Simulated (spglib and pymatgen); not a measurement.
SmInPt$_{4}$ in F-43m

```cif
data_In4Pt16Sm4
_chemical_formula_sum 'Sm4 In4 Pt16'
_space_group_name_H-M_alt 'F-43m'
_space_group_IT_number 216
_space_group_name_Hall 'F -4 2 3'
_cell_length_a 7.63193
_cell_length_b 7.63193
_cell_length_c 7.63193
_cell_angle_alpha 90.000
_cell_angle_beta 90.000
_cell_angle_gamma 90.000
loop_
_atom_site_label
_atom_site_type_symbol
_atom_site_symmetry_multiplicity
_atom_site_Wyckoff_symbol
_atom_site_fract_x
_atom_site_fract_y
_atom_site_fract_z
_atom_site_occupancy
Sm1 Sm 4 a 0.00000 0.00000 0.00000 1
In1 In 4 d 0.75000 0.75000 0.75000 1
Pt1 Pt 16 e 0.37554 0.37554 0.37554 1
```

Task: What layers does a cut along (110) meet, and what is the surface unit cell?

Result: Surface mesh 5.397 Å × 7.632 Å, angle 90.0°, area 41.19 Å². The stacking repeats (up to a lateral shift) every 2.698 Å. Layers (atoms within 0.1 Å grouped), per mesh:

```json
[
 {"layer": "1", "height (Å)": "0.01", "atoms": "Pt2", "gap to next (Å)": "1.35"},
 {"layer": "2", "height (Å)": "1.35", "atoms": "Sm In Pt2", "gap to next (Å)": "1.35"}
]
```

Structure: Materials Project mp-1077380, relaxed with DFT. Worked out with spglib and pymatgen to 0.01 Å.
